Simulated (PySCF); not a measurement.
SMILES CC[Se]CC, singlet at its GFN2-xTB optimised geometry (Å):

```
15

C      1.3852    -2.1706     0.3182
C      0.8435    -0.7912     0.0000
Se    -1.1363    -0.7912     0.0000
C     -1.4086     1.1641     0.0000
C     -1.0079     1.8293    -1.3015
H      1.0462    -2.4974     1.2994
H      1.0450    -2.8945    -0.4202
H      2.4738    -2.1533     0.3125
H      1.1533    -0.0604     0.7496
H      1.1723    -0.4614    -0.9870
H     -0.8424     1.5600     0.8455
H     -2.4738     1.2965     0.1957
H     -1.5575     1.3980    -2.1354
H      0.0568     1.7102    -1.4900
H     -1.2289     2.8945    -1.2547
```

Level of theory: B3LYP/def2-TZVP (PySCF 2.14.0).

Map of the electron localisation function on the plane z = 1.2 Å:

```
|000000000000000000000000000|
|000000000000000000000000000|
|000000000000000000000000000|
|000000000000000000000000000|
|000000000000000000000000000|
|000000000000000000000000000|
|000000000157620000000000000|
|000001101599981000000000000|
|000025421799992000000000000|
|000047732799980000000000000|
|000037632599930024200000000|
|000002211133100499830000000|
|000000000110001999960000000|
|000000012454103999950000000|
|000000147887412899610000000|
|000001478998511353000000000|
|000001589998510110000000000|
|000001478998300232225530000|
|000000368885003897457860000|
|000000135651018999557861000|
|000000001210039999535630000|
|000000000000038998311200000|
|000000000000014664100000000|
|000000000000000110000000000|
|000000000000000000000000000|
|000000000000000000000000000|
|000000000000000000000000000|
```
Scale: ten equal steps from 0.000 (start of '0') to 0.998 (end of '9'), in the order '0123456789'; x runs from -5.00 to 5.00, y from -5.00 (bottom) to 5.00 (top).
